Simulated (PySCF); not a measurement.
Gas-phase reaction: 2 TiCl4.NH3 + N2H2 = 2 TiCl3NH2 + 2 Cl + 2 NH2

Energies from PySCF, thermal terms from the rigid-rotor harmonic-oscillator model, ideal gas at 1 bar. † marks an energy on the PBE0/def2-TZVP geometry and frequencies; other levels use their own. Open shells (unrestricted): Cl (multiplicity 2), NH2 (multiplicity 2); the rest are closed-shell singlets. Spin-orbit splitting is ignored; it lowers the true energy and changes the entropy of Cl. Adducts (TiCl4.NH3) have no counterpoise correction, and HF, PBE, BLYP, B3LYP and PBE0 lack dispersion. TiCl4.NH3, TiCl3NH2: computed as isolated molecules; such fragments, hydroxides, amides, oligomers or adducts are transient or little studied in the gas.

PBE0/def2-SVP† gives ΔH°(298 K) = 854 kJ.

**Question.** What do PBE/def2-TZVP†, PBE0/def2-TZVP, ωB97X-V/def2-TZVP† give?

**Answer.** PBE/def2-TZVP†: 858 kJ; PBE0/def2-TZVP: 819 kJ; ωB97X-V/def2-TZVP†: 836 kJ. For scale, ΔH°(298 K) is 854 kJ at this level, 855 kJ at ωB97M-V/def2-TZVP†, and runs from 485 to 1061 kJ over the 17 levels computed.
